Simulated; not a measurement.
# Whose spectrum is this?

Method: PBEsol, independent particles, without spin-orbit coupling, line width 0.1 eV (Gaussian); metals get a typed carrier damping. The response is along the first axis of the cell.

(E (eV), absorbance (%)): (0.00, 0.00), (0.50, 0.00), (1.00, 0.78), (1.50, 0.25), (2.00, 0.14), (2.50, 0.35), (3.00, 0.99), (3.50, 14.06), (4.00, 11.63), (4.50, 20.36), (5.00, 6.64), (5.50, 11.02), (6.00, 7.39), (6.50, 9.47), (7.00, 12.75), (7.50, 12.37), (8.00, 12.23)

Q: All candidates were run at this level. Which one is shown?
A. GeSe2 sheet (P-4m2)
B. TlSe sheet (P-6m2)
C. GeSe sheet (Pmn2_1)

A: A. GeSe2 sheet (P-4m2): least direct gap 0.77 eV, static polarisability 3.59 Å, strongest peak along the first axis at 4.53 eV. The others: GeSe sheet (Pmn2_1), least direct gap 1.17 eV, static polarisability 9.61 Å, strongest peak along the first axis at 2.22 eV; TlSe sheet (P-6m2), least direct gap 0.56 eV, static polarisability 7.33 Å, strongest peak along the first axis at 3.81 eV.

Cells made by substitution are models, which may or may not match a known phase.

Measured cost of this study's runs, whether or not they are used above (cutoff 420 eV), on shared hosts:

| run | level | formula | atoms | k-mesh | dense mesh | hardware | wall time |
| --- | --- | --- | --- | --- | --- | --- | --- |
| cell relaxation | PBE | GeSe2 | 3 | 7×7×1 | – | 4 threads of AMD EPYC 9R45 (Zen 5) | 4.3 s |
| SCF and bands | PBE | GeSe2 | 3 | 7×7×1 | – | 4 threads of AMD EPYC 9R45 (Zen 5) | 1.9 s |
| SCF and optical response | PBEsol | GeSe2 | 3 | 7×7×1 | 14×14×1 | 4 threads of AMD EPYC 9R45 (Zen 5) | 11 s |
| cell relaxation | PBE | GeSe | 4 | 6×7×1 | – | 4 threads of Intel Xeon Platinum 8488C (Sapphire Rapids) | 48 s |
| SCF and bands | PBE | GeSe | 4 | 6×7×1 | – | 4 threads of Intel Xeon Platinum 8488C (Sapphire Rapids) | 8.8 s |
| SCF and optical response | PBEsol | GeSe | 4 | 6×7×1 | 12×12×1 | 4 threads of Intel Xeon Platinum 8488C (Sapphire Rapids) | 59 s |
| cell relaxation | PBE | TlSe | 4 | 8×8×1 | – | 4 threads of AMD EPYC 9R14 (Zen 4) | 13 s |
| SCF and bands | PBE | TlSe | 4 | 7×7×1 | – | 4 threads of AMD EPYC 9R14 (Zen 4) | 5.1 s |
| SCF and optical response | PBEsol | TlSe | 4 | 7×7×1 | 15×15×1 | 4 threads of AMD EPYC 9R14 (Zen 4) | 51 s |
